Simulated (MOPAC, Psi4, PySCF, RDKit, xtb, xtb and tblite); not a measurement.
Two geometries of SMILES C#Cc1ccc(O)cc1 (C8H6O), relaxed at GFN2-xTB with one dihedral held; other torsions can differ between them too.

Structure A

```
15

C     -3.1570    -0.8650     1.5146
C     -2.1101    -0.5578     1.0138
C     -0.8759    -0.1969     0.4219
C     -0.0711    -1.1683    -0.1731
C      1.1330    -0.8167    -0.7477
C      1.5413     0.5138    -0.7569
O      2.7737     0.8774    -1.2451
C      0.7506     1.4820    -0.1478
C     -0.4508     1.1312     0.4332
H     -4.0717    -1.1323     1.9531
H     -0.3921    -2.1997    -0.1707
H      1.7597    -1.5690    -1.2059
H      2.8600     0.6254    -2.1702
H      1.0958     2.5042    -0.1363
H     -1.0689     1.8832     0.9010
```

Structure B

```
15

C      3.1741    -0.8590     1.4872
C      2.1201    -0.5568     0.9982
C      0.8782    -0.2007     0.4204
C      0.0721    -1.1726    -0.1693
C     -1.1396    -0.8245    -0.7320
C     -1.5651     0.4995    -0.7146
O     -2.7513     0.8851    -1.2569
C     -0.7623     1.4743    -0.1266
C      0.4470     1.1268     0.4351
H      4.0938    -1.1234     1.9168
H      0.4008    -2.2013    -0.1838
H     -1.7629    -1.5826    -1.1890
H     -3.2068     0.1201    -1.6284
H     -1.1081     2.4958    -0.1224
H      1.0699     1.8819     0.8912
```

Which is lower in energy at the level Psi4 with PBE0-D3(BJ)/def2-SVP // GFN2-xTB, and by how much?

B is lower, by 3.60 kcal/mol (dihedral C5–C6–O7–H13: 60° in A, 0° in B).

E(B) − E(A) in kcal/mol at the other levels, on the same two geometries: GFN2-xTB (xtb and tblite) -4.12; MMFF94 // GFN2-xTB (RDKit) -3.15; PBE0/def2-SVP // GFN2-xTB (Psi4) -3.59; PBE/def2-SVP // GFN2-xTB (Psi4) -4.05; PBE-D3(BJ)/def2-SVP // GFN2-xTB (Psi4) -4.06; UFF // GFN2-xTB (RDKit) -4.78; PM7, restricted, heats of formation // GFN2-xTB (MOPAC) -2.24; AM1, restricted, heats of formation // GFN2-xTB (MOPAC) -1.95; GFN1-xTB // GFN2-xTB (xtb) -3.20; restricted B3LYP/6-31G*, spherical d, density fitting // GFN2-xTB (PySCF) -3.32; restricted Hartree-Fock/3-21G, density fitting // GFN2-xTB (PySCF) -2.09; restricted Hartree-Fock/6-31G*, spherical d, density fitting // GFN2-xTB (PySCF) -2.37; restricted BP86/6-31G*, spherical d, density fitting // GFN2-xTB (PySCF) -3.74.
